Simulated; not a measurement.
# HfGeO3 (built on the sites of a database entry of TiPbO3): phonons and vibrational spectra

The cell of HfGeO3 (built on the sites of a database entry of TiPbO3) is at rest. What are its phonons? After the zone centre comes a 2×2×2 q mesh on a 6×6×6 k mesh.

Main program and level: unnamed code; DFT PBEsol, scalar-relativistic, plane waves, PAW.

The structure was built from a prototype and need not be the compound's stable phase.

**1. Set-up**

It takes space group Pm-3m (No. 221, cubic). Conventional cell: a = 4.065 Å, b = 4.065 Å, c = 4.065 Å, α = 90.00°, β = 90.00°, γ = 90.00°. Nearest to Hf lie 6 O at 2.03 Å. Ge has 12 O at 2.87 Å nearest. Nearest to O lie 2 Hf at 2.03 Å. Farther neighbours and most contacts between anions are not listed.

Structure file:

```cif
data_structure
_symmetry_space_group_name_H-M 'P 1'
_symmetry_Int_Tables_number 1
_cell_length_a 4.0653
_cell_length_b 4.0653
_cell_length_c 4.0653
_cell_angle_alpha 90.000
_cell_angle_beta 90.000
_cell_angle_gamma 90.000
_cell_volume 67.18
loop_
_atom_site_label
_atom_site_type_symbol
_atom_site_fract_x
_atom_site_fract_y
_atom_site_fract_z
_atom_site_occupancy
Hf1 Hf 0.50000 0.50000 0.50000 1
Ge2 Ge 0.00000 0.00000 0.00000 1
O3 O 0.00000 0.50000 0.50000 1
O4 O 0.50000 0.00000 0.50000 1
O5 O 0.50000 0.50000 0.00000 1
```

**2. Linear response at the zone centre**

The cell comes from relaxations at this level that are not shown. The zone centre comes first: it holds the modes that light can see, as far as symmetry allows. The response to a homogeneous field gives the Born charges and the dielectric tensor, and its change with displacement the Raman tensors.

The input, input.yaml:

```yaml
crystal:
  lattice:
    - [4.0652779879, 0.0, 0.0]
    - [0.0, 4.0652779879, 0.0]
    - [0.0, 0.0, 4.0652779879]
  atoms:
    - { symbol: Hf, position: [0.5, 0.5, 0.5] }
    - { symbol: Ge, position: [0.0, 0.0, 0.0] }
    - { symbol: O, position: [0.0, 0.5, 0.5] }
    - { symbol: O, position: [0.5, 0.0, 0.5] }
    - { symbol: O, position: [0.5, 0.5, 0.0] }
kpoints:
  mp_grid: { grid: [6, 6, 6] }
hamiltonian:
  xc: pbesol
scf:
  occupations: { method: fixed }
output:
  eigenvalues: true
phonons:
  method: dfpt
  dielectric: true
  rigid_motions: translations
  raman: true
```

Launch:

```console
$ dft run input.yaml --threads 4 --pin off --max-ram 7168MiB --backend cpu --events-out ev --progress --plain --runs-dir out
```

Numbers of over 12 decimals in the logs are rounded to 6 here.

Output:

```text
Engine: dft, aarch64-unknown-linux-gnu
Pseudopotentials: kind: paw
Pseudopotential: Hf, paw, valence charge 26, recommended cutoff 420 eV (normal), Hf.paw
Pseudopotential: Ge, paw, valence charge 14, recommended cutoff 420 eV (normal), Ge.paw
Pseudopotential: O, paw, valence charge 6, recommended cutoff 420 eV (normal), O.paw
Functional definition: PBEsol
  exchange = pbesol_x
  correlation = pbesol_c
Crystal: 5 atoms, lattice volume = 67.185 Å³
Basis set: ecut = 420 eV, 1357 PW (Γ), exchange–correlation on 60×60×60 points (8 copies of the dense FFT grid, shifted against one another)
Bands: 35, of which v1, the nominal top of the filled ones, is band 29 counted from 1 (28 counted from 0)
Symmetry: 48 space group operations
k-points: 80 of 216 (irreducible under 2 space group operations, time reversal used)
Non-local potential: Hf, projectors of the file, l = 0: 3, l = 1: 2, l = 2: 2, l = 3: 3
Non-local potential: Ge, projectors of the file, l = 0: 2, l = 1: 2, l = 2: 3, l = 3: 1
Non-local potential: O, projectors of the file, l = 0: 2, l = 1: 2, l = 2: 1
PAW form: soft (Blöchl's): semilocal exchange-correlation on the pseudo side does not see the compensation charge
PAW frozen core: Hf, regenerated for the run's functional, and the local potential with it (the file was generated under x = pbe(κ = 0.804, μ = 0.219515), c = pbe(β = 0.066725))
PAW frozen core: Ge, regenerated for the run's functional, and the local potential with it (the file was generated under x = pbe(κ = 0.804, μ = 0.219515), c = pbe(β = 0.066725))
PAW frozen core: O, regenerated for the run's functional, and the local potential with it (the file was generated under x = pbe(κ = 0.804, μ = 0.219515), c = pbe(β = 0.066725))
PAW one-centre angular grid: Hf, 590 points (default); XC on 64 Gauss nodes
PAW one-centre angular grid: Ge, 590 points (default); XC on 64 Gauss nodes
PAW one-centre angular grid: O, 110 points (default); XC on 64 Gauss nodes
Initial density: superposition of atomic densities (neutral atoms: chi_scale 0, normalization atom), corrected by the library's trained network
Initial wavefunctions: pseudopotential atomic-orbital guess
Functional: x = pbesol(κ = 0.804, μ = 0.123457), c = pbesol(β = 0.046)
SCF iter   1: F=—  HF=-21537.120633 eV  |F-HF|=—  |Δ(HF+E_count)|=         —  Δρ=1.34e-2  dr2=1.13e-1  ethr=1.77e-3  ⟨swp⟩=4.0  Hψ=8558  notcnv=0  defer=229
preconditioner: auto → Resta (q_TF=auto, 2.662 Å⁻¹)  ε∞=4.8  [insulator: Δε(μ)=1.440 eV  Ē_g=17.462 eV  n_scr=18 (ndim 8)  ℏωp=33.9 eV  f_vac=0.008  ε∞_Penn≈4.8]
SCF iter   2: F=—  HF=-21537.092054 eV  |F-HF|=—  |Δ(HF+E_count)|=   2.86e-2  Δρ=3.60e-3  dr2=1.92e-2  ethr=1.95e-4  ⟨swp⟩=2.0  Hψ=4442  notcnv=0  defer=296
SCF iter   3: F=—  HF=-21537.087499 eV  |F-HF|=—  |Δ(HF+E_count)|=   4.56e-3  Δρ=2.12e-3  dr2=6.08e-3  ethr=3.30e-5  ⟨swp⟩=2.3  Hψ=3470  notcnv=0  defer=302
SCF iter   4: F=—  HF=-21537.085411 eV  |F-HF|=—  |Δ(HF+E_count)|=   2.09e-3  Δρ=5.32e-4  dr2=1.39e-4  ethr=1.05e-5  ⟨swp⟩=2.7  Hψ=4593  notcnv=0  defer=299
SCF iter   5: F=—  HF=-21537.085300 eV  |F-HF|=—  |Δ(HF+E_count)|=   1.10e-4  Δρ=1.98e-4  dr2=1.43e-5  ethr=2.39e-7  ⟨swp⟩=2.0  Hψ=4809  notcnv=0  defer=263
SCF iter   6: F=—  HF=-21537.085313 eV  |F-HF|=—  |Δ(HF+E_count)|=   1.29e-5  Δρ=9.09e-5  dr2=3.87e-6  ethr=2.46e-8  ⟨swp⟩=2.0  Hψ=4905  notcnv=0  defer=117
SCF iter   7: F=—  HF=-21537.085307 eV  |F-HF|=—  |Δ(HF+E_count)|=   6.34e-6  Δρ=2.61e-5  dr2=3.09e-7  ethr=6.67e-9  ⟨swp⟩=2.1  Hψ=4820  notcnv=0  defer=117
SCF iter   8: F=—  HF=-21537.085307 eV  |F-HF|=—  |Δ(HF+E_count)|=   1.91e-7  Δρ=8.03e-6  dr2=3.16e-8  ethr=5.32e-10  ⟨swp⟩=2.0  Hψ=4774  notcnv=0  defer=117
SCF iter   9: F=—  HF=-21537.085307 eV  |F-HF|=—  |Δ(HF+E_count)|=   2.56e-8  Δρ=1.66e-6  dr2=1.50e-9  ethr=5.44e-11  ⟨swp⟩=2.0  Hψ=4732  notcnv=0  defer=117
SCF iter  10: F=—  HF=-21537.085307 eV  |F-HF|=—  |Δ(HF+E_count)|=   2.04e-9  Δρ=4.72e-7  dr2=1.50e-10  ethr=2.58e-12  ⟨swp⟩=2.0  Hψ=4744  notcnv=0  defer=117
SCF iter  11: F=-21537.085307 eV  HF=-21537.085307 eV  |F-HF|=1.82e-11  |Δ(HF+E_count)|=  6.55e-11  Δρ=2.36e-7  dr2=2.76e-11  ethr=1.00e-12  ⟨swp⟩=10.8  Hψ=14807  notcnv=0
SCF 1 converged in 11 iterations: F = -21537.085307 eV  dr2 = 2.76e-11
  greatest PAW one-centre occupation: 0.999 electrons in one spin orbital (limit 2), on the Hf atom at site 0 (counted from 0), in its partial waves of l = 0
DFPT response loops at Γ: preconditioner auto → Resta (q_TF=auto, 2.662 Å⁻¹)  ε∞=6.4 (no band partly filled); β = 1.00, the filter's whole step (`scf.mixing.beta` (0.50) is not read by the response loops at its default; to damp them type it under 1.00, their step now; it binds the ground state too); Broyden in place of MSR1
── the response to a field inside a basis, on 10×10×10 k-points: an SCF that follows is theirs, and a resumed run solves both again ──
Bands: 30, of which v1, the nominal top of the filled ones, is band 29 counted from 1 (28 counted from 0)
k-points: 35
Initial density: handed on by an earlier stage of this run
Initial wavefunctions: pseudopotential atomic-orbital guess (no wavefunctions were taken with the density)
Eigensolver: Dense (35 Hₖ)
SCF iter   1: F=—  HF=-21537.072525 eV  |F-HF|=—  |Δ(HF+E_count)|=         —  Δρ=4.74e-4  dr2=2.84e-5  ethr=1.00e-1
preconditioner: auto → Resta (q_TF=auto, 2.662 Å⁻¹)  ε∞=6.0  [insulator: Δε(μ)=1.566 eV  Ē_g=15.108 eV  n_scr=18 (ndim 8)  ℏωp=33.9 eV  f_vac=0.009  ε∞_Penn≈6.0]
SCF iter   2: F=—  HF=-21537.072517 eV  |F-HF|=—  |Δ(HF+E_count)|=   7.87e-6  Δρ=2.27e-4  dr2=1.53e-5  ethr=4.89e-8
SCF iter   3: F=—  HF=-21537.072516 eV  |F-HF|=—  |Δ(HF+E_count)|=   1.15e-6  Δρ=1.14e-4  dr2=1.96e-6  ethr=2.64e-8
SCF iter   4: F=—  HF=-21537.072515 eV  |F-HF|=—  |Δ(HF+E_count)|=   2.97e-7  Δρ=7.61e-6  dr2=1.63e-8  ethr=3.38e-9
SCF iter   5: F=—  HF=-21537.072515 eV  |F-HF|=—  |Δ(HF+E_count)|=   2.16e-8  Δρ=4.36e-6  dr2=7.87e-9  ethr=2.81e-11
SCF iter   6: F=—  HF=-21537.072515 eV  |F-HF|=—  |Δ(HF+E_count)|=   7.61e-9  Δρ=1.05e-6  dr2=4.47e-10  ethr=1.36e-11
SCF iter   7: F=—  HF=-21537.072515 eV  |F-HF|=—  |Δ(HF+E_count)|=  4.44e-10  Δρ=6.49e-7  dr2=2.06e-10  ethr=1.00e-12
SCF iter   8: F=-21537.072515 eV  HF=-21537.072515 eV  |F-HF|=2.18e-11  |Δ(HF+E_count)|=  5.09e-11  Δρ=1.84e-7  dr2=1.91e-11  ethr=1.00e-12
SCF 1 converged in 8 iterations: F = -21537.072515 eV  dr2 = 1.91e-11
DFPT response loops at Γ: preconditioner auto → Resta (q_TF=auto, 2.662 Å⁻¹)  ε∞=6.2 (no band partly filled); β = 1.00, the filter's whole step (`scf.mixing.beta` (0.50) is not read by the response loops at its default; to damp them type it under 1.00, their step now; it binds the ground state too); Broyden in place of MSR1
DFPT response loops at Γ: mixed as the last ones told, above
WARN: field response: ε∞ stands inside a basis, on 10×10×10 points; the force constants stand on the 6×6×6 k-mesh, whose period is 10.80 times the interband length at k = (0.0000, 0.0000, -0.5000), direct gap 1.812 eV, under 14: take them and everything formed from them as unconverged, and compare with a denser kpoints.mp_grid
SCF converged after 11 iterations
Free energy (F): -21537.085307 eV
Harris-Foulkes:  -21537.085307 eV  (|F-HF|=1.82e-11)
Internal energy: -21537.085307 eV  (E = F + TS)
E sigma→0 (E₀):  -21537.085307 eV
Fermi energy:    9.991549 eV
--- Per-component energies (eV) ---
  E_band       = -235.681309
  E_kinetic    = 1051.481819
  E_local      = -9439.925815  (includes V_loc(G=0)·N_el)
  E_nonlocal   = -678.545251
  E_hartree    = 4213.320078
  E_xc         = -589.093273
  E_vxc        = -608.001069  (∫ρ·V_xc dr)
  E_paw        = -9236.309566  (= ΣΔE_a)
  E_vpaw       = 1012.660999  (= ΣTr[D̂ρ^β])
  E_aug_tail   = 0.007872  (compensation charges beyond the density's cutoff)
  E_ewald      = -6860.296062
  E_core_change = 2.274892  (= ΣΔE_core)
  E_smearing   = -0.000000  (= −TS)
  E_closure    = -0.000000  (closes the sum)
  Σ components = -21537.085307   (vs F -21537.085307, Δ=0.00e0)
--- Band table (eV; the first three rows and the last of 80) ---
  k-point 0: bands = [... 25 lower, 9.0336, 9.6767, 9.6767, 9.6767, 14.3249, 14.3249, 14.3249, 14.6373, ... 2 higher]
  k-point 1: bands = [... 25 lower, 8.9211, 8.9827, 9.6272, 9.6272, 13.7781, 14.3077, 14.3077, 14.3747, ... 2 higher]
  k-point 2: bands = [... 25 lower, 8.7085, 9.0509, 9.6176, 9.6176, 12.3232, 13.9620, 13.9620, 14.4788, ... 2 higher]
  k-point 79: bands = [... 25 lower, 5.9140, 9.9915, 9.9915, 9.9915, 14.2939, 14.2939, 14.2939, 18.5466, ... 2 higher]
--- Phonons (Γ-DFPT): 4 representative perturbations + reference, on 80 of 216 k-points (Σ response iterations 16) ---
  k mesh reduced under 2 symmetry operations, with k and −k counted as one. Each operation leaves every solved perturbation unchanged. A smaller set is not considered because the run solves the response to a homogeneous field
  ASR residual: 2.134e-4 → 0.000e0 eV/Å²; symmetrization residual: 1.287e-5 eV/Å²
  ASR residual per site (eV/Å²): 2.05e-5 1.67e-5 2.13e-4 2.13e-4 2.13e-4
  Γ frequencies (cm⁻¹): -235.42 -235.42 -235.42 -156.25 -156.25 -156.25 0.00 0.00 0.00 135.22 135.22 135.22 634.88 634.88 634.88
  ε∞ (high-frequency dielectric tensor):
        8.357947     0.000000    -0.000000
        0.000000     8.357947     0.000000
       -0.000000     0.000000     8.357947
  softest optical mode at Γ: -235.42 cm⁻¹; the repairs (sum rule, projections) moved no ω² at Γ by more than (2.63 cm⁻¹)²
  Born effective charges Z* (e; rows j = field, columns β = displacement):
    site 0:
         5.57655   -0.00000    0.00000
        -0.00000    5.57655    0.00000
         0.00000   -0.00000    5.57655
    site 1:
         4.51587    0.00000   -0.00000
         0.00000    4.51587    0.00000
         0.00000    0.00000    4.51587
    site 2:
        -4.74409   -0.00000    0.00000
        -0.00000   -2.67416    0.00000
         0.00000    0.00000   -2.67416
    site 3:
        -2.67416    0.00000    0.00000
         0.00000   -4.74409    0.00000
         0.00000    0.00000   -2.67416
    site 4:
        -2.67416    0.00000    0.00000
        -0.00000   -2.67416    0.00000
         0.00000    0.00000   -4.74409
  Z* charge neutrality: 1.789e-4 e pre-enforcement
  solved inside a basis spanned on kpoints, on 10×10×10 k-points transformed towards the longest dipole: ε∞ is read to err by 2.6e-2, Z* by 2.7e-2 e (field_mesh: kpoints solves on kpoints); Z* is corrected for what the basis lacks
  Raman tensors (in the event stream and the table raman_tensors.tsv): an entry may err by 3.5e-3 Å², one of the second-order susceptibility by 4.0e-18 pm/V (basis, points and sum rule); their sum over the sites missed zero by 2.008e-20 Å² ahead of its enforcement
  optical modes at Γ without the LO–TO term, one row a degenerate level:
      ω (cm⁻¹)  modes    IR ((D/Å)²/amu)  static Raman (Å⁴/amu)  depolarisation
       -235.42      3           104.1002                 0.0000               —
       -156.25      3             0.0000                 0.0000               —
        135.22      3            14.2958                 0.0000               —
        634.88      3            72.3323                 0.0000               —
  optical modes at Γ + LO–TO along q̂ = [1.0000, 0.0000, 0.0000]:
      ω (cm⁻¹)  modes    IR ((D/Å)²/amu)  static Raman (Å⁴/amu)  depolarisation
       -235.42      2            69.4001                 0.0000               —
       -156.25      3             0.0000                 0.0000               —
         39.82      1             2.4828                 0.0000               —
        135.22      2             9.5305                 0.0000               —
        280.53      1            20.0105                 0.0000               —
        634.88      2            48.2215                 0.0000               —
        726.04      1            41.0828                 0.0000               —
  optical modes at Γ + LO–TO along q̂ = [0.0000, 1.0000, 0.0000]:
      ω (cm⁻¹)  modes    IR ((D/Å)²/amu)  static Raman (Å⁴/amu)  depolarisation
       -235.42      2            69.4001                 0.0000               —
       -156.25      3             0.0000                 0.0000               —
         39.82      1             2.4828                 0.0000               —
        135.22      2             9.5305                 0.0000               —
        280.53      1            20.0105                 0.0000               —
        634.88      2            48.2215                 0.0000               —
        726.04      1            41.0828                 0.0000               —
  optical modes at Γ + LO–TO along q̂ = [0.0000, 0.0000, 1.0000]:
      ω (cm⁻¹)  modes    IR ((D/Å)²/amu)  static Raman (Å⁴/amu)  depolarisation
       -235.42      2            69.4001                 0.0000               —
       -156.25      3             0.0000                 0.0000               —
         39.82      1             2.4828                 0.0000               —
        135.22      2             9.5305                 0.0000               —
        280.53      1            20.0105                 0.0000               —
        634.88      2            48.2215                 0.0000               —
        726.04      1            41.0828                 0.0000               —
```

Run time: 4.2 min. Hardware: 4 threads of Arm Neoverse V1, shared host; peak memory 1.6 GiB; 16 min of CPU time.

This step gave:

```
gap on the k-mesh                                       : 1.453 eV
volume per atom                                         : 13.44 Å³
sum-rule residual before enforcement                    : 2.13e-4 eV/Å²
miss of the charge sum rule                             : 1.79e-4 e
estimated error of the dielectric tensor                : 0.02625
estimated error of the Born charges                     : 0.02730 e
point group                                             : m-3m
highest optical mode at the zone centre (no LO-TO term) : 634.9 cm⁻¹
lowest optical zone-centre mode                         : -235.4 cm⁻¹
mean high-frequency dielectric constant                 : 8.358
largest Born charge (third of the trace)                : 5.577 e
top of the zone-centre spectrum with the field          : 726.0 cm⁻¹
```

Without the LO-TO term. Patterns of degenerate modes are one choice out of their space. The modes at Γ (shares of kinetic energy by element, %) (negative means imaginary):

| mode | frequency (cm⁻¹) | symmetry | Hf % | Ge % | O % |
| --- | --- | --- | --- | --- | --- |
| 1 | -235.4 | T1u | 0 | 40 | 60 |
| 2 | -235.4 | T1u | 0 | 40 | 60 |
| 3 | -235.4 | T1u | 0 | 40 | 60 |
| 4 | -156.2 | T2u | 0 | 0 | 100 |
| 5 | -156.2 | T2u | 0 | 0 | 100 |
| 6 | -156.2 | T2u | 0 | 0 | 100 |
| 7 | 0.0 | acoustic | 60 | 24 | 16 |
| 8 | 0.0 | acoustic | 60 | 24 | 16 |
| 9 | 0.0 | acoustic | 60 | 24 | 16 |
| 10 | 135.2 | T1u | 37 | 36 | 27 |
| 11 | 135.2 | T1u | 37 | 36 | 27 |
| 12 | 135.2 | T1u | 37 | 36 | 27 |
| 13 | 634.9 | T1u | 3 | 0 | 97 |
| 14 | 634.9 | T1u | 3 | 0 | 97 |
| 15 | 634.9 | T1u | 3 | 0 | 97 |

Displacements in mode 2 (-235.4 cm⁻¹), the largest set to 1:
```
Hf1 -0.02  0.00  0.00
Ge2  0.56 -0.02 -0.02
O3  -0.30  0.03  0.03
O4  -1.00  0.01  0.03
O5  -1.00  0.03  0.01
```

Displacements in mode 13 (634.9 cm⁻¹), the largest set to 1:
```
Hf1  0.00 -0.01 -0.06
Ge2  0.00  0.00 -0.01
O3   0.00 -0.02 -0.16
O4   0.00  0.14 -0.16
O5   0.00 -0.02  1.00
```

Optical modes at the zone centre, without and with the macroscopic field of the longitudinal modes; each column is sorted by frequency, so a row need not hold one and the same mode. Modes with and without the field, by row:

| rank among optical modes | no field (cm⁻¹) | q along (1, 0, 0) (cm⁻¹) |
| --- | --- | --- |
| 1 | -235.4 | -235.4 |
| 2 | -235.4 | -235.4 |
| 3 | -235.4 | -156.2 |
| 4 | -156.2 | -156.2 |
| 5 | -156.2 | -156.2 |
| 6 | -156.2 | 39.8 |
| 7 | 135.2 | 135.2 |
| 8 | 135.2 | 135.2 |
| 9 | 135.2 | 280.5 |
| 10 | 634.9 | 634.9 |
| 11 | 634.9 | 634.9 |
| 12 | 634.9 | 726 |

Born charge (rows field, columns displacement) (e), principal values of the symmetric part by kind of site:

| atom | atoms with these values | low | middle | high | mean |
| --- | --- | --- | --- | --- | --- |
| Hf1 | 1 | 5.58 | 5.58 | 5.58 | 5.58 |
| Ge2 | 1 | 4.52 | 4.52 | 4.52 | 4.52 |
| O3 | 3 | -4.74 | -2.67 | -2.67 | -3.36 |

In full for Hf1:

```
5.58 0.00 0.00
0.00 5.58 0.00
0.00 0.00 5.58
```

High-frequency dielectric tensor:

```
8.36 0.00 0.00
0.00 8.36 0.00
0.00 0.00 8.36
```

Transverse modes; imaginary modes are left out. Lines of the infrared spectrum (strongest = 100):

| position (cm⁻¹) | label | relative intensity |
| --- | --- | --- |
| 135 | T1u | 20 |
| 635 | T1u | 100 |

Before it was imposed, the acoustic sum rule was missed by 2.1e-4 eV/Å² and the charge sum rule by 1.8e-4 e. Small misses are needed for a sound result but don't prove that mesh and cutoff are converged. The lowest optical mode is imaginary, 235.4i cm⁻¹, so the energy falls along it.

The log warns of the k mesh: “the force constants stand on the 6×6×6 k-mesh, whose period is 10.80 times the interband length at k = (0.0000, 0.0000, -0.5000), direct gap 1.812 eV, under 14: take them and everything formed from them as unconverged”.

(Continued in part 2 of 2.)

[Logs are printed without paths, hosts, clocks, repeated set-up lines and the standing remarks that a program may print on its own settings, such as how far it seeks lower states.]

[Hosts, paths, dates, database ids (printed as entryN), source tags and the programs' standing remarks are cut or masked in the printed files.]
